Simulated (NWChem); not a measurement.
System: CH₆F₂Si₂; SMILES FC(F)[SiH2][SiH3]

NWChem input:

```
start job
memory heap 200 mb stack 900 mb global 1100 mb
geometry units angstroms noautosym nocenter noautoz
  F     -0.331454     1.391318    -1.418590
  C      0.256466     1.427297    -0.172051
  F     -0.742704     1.640171     0.753769
  Si     1.073631    -0.283006     0.178558
  Si    -0.601448    -1.923353     0.048980
  H      0.916409     2.303747    -0.147517
  H      1.698217    -0.224086     1.529120
  H      2.145735    -0.494513    -0.833103
  H     -1.212881    -1.928072    -1.305886
  H     -0.014955    -3.266324     0.314202
  H     -1.660985    -1.657120     1.056966
end
basis spherical
  F library 6-31g*
  C library 6-31g*
  Si library 6-31g*
  H library 6-31g*
end
dft
  xc hfexch
  iterations 150
end
property
  shielding 8 1 2 4 5 6 7 9 10
end
task dft property
```

Coordinates come from a B3LYP/6-31G* (spherical d) optimisation.

GIAO values for the isolated, static molecule; σ is the absolute isotropic shielding, δ = σ(reference) − σ with the isolated reference molecule computed at the same levels (13C: tetramethylsilane, 19F: trichlorofluoromethane, 1H: tetramethylsilane, 29Si: tetramethylsilane).

Atoms are numbered as in the input.

**Question.** Give the results of this calculation. (Hartree-Fock/6-31G* (spherical d), GIAO.) Quantities: δ F1 (ppm); δ C2 (ppm); δ Si4 (ppm); δ Si5 (ppm); δ H6 (ppm); δ H7 (ppm); δ H9 (rotor mean) (ppm).

**Answer.** 
| Quantity | Value |
|---|---|
| δ F1 (ppm) | -111.3 |
| δ C2 (ppm) | 107.5 |
| δ Si4 (ppm) | -36.3 |
| δ Si5 (ppm) | -73.7 |
| δ H6 (ppm) | 6.26 |
| δ H7 (ppm) | 4.03 |
| δ H9 (rotor mean) (ppm) | 3.80 |
